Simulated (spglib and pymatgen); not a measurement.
PrGa2Ni3 in P-62m

Space group P-62m (No. 189); a = 8.8588 Å, b = 8.8588 Å, c = 4.1010 Å, α = 90.00°, β = 90.00°, γ = 120.00°

| atom | site | symmetry | x | y | z |
|---|---|---|---|---|---|
| Pr | 2d | -6.. | 0.3333 | 0.6667 | 0.5000 |
| Pr | 1a | -62m | 0.0000 | 0.0000 | 0.0000 |
| Ga | 3g | m2m | 0.7267 | 0.7267 | 0.5000 |
| Ga | 3f | m2m | 0.0000 | 0.5278 | 0.0000 |
| Ni | 6j | m.. | 0.1680 | 0.3729 | 0.0000 |
| Ni | 3g | m2m | 0.2874 | 0.2874 | 0.5000 |

Task: Do the factor-group analysis of the Γ-point phonons.

Result: Point group -6m2, 18 atoms in the primitive cell, 54 modes. Γ = 5A1' + 5A2' + 13E' + 2A1'' + 6A2'' + 5E''. Acoustic: E' + A2''. IR active: 12E' + 5A2''. Raman active: 5A1' + 12E' + 5E''. Silent: 5A2' + 2A1''. (Labels as in phonopy's character tables, standard setting.)

The structure is the DFT-relaxed one (GGA, GGA+U or r2SCAN) of Materials Project entry mp-1220050. (spglib and pymatgen; tolerance 0.01 Å.)
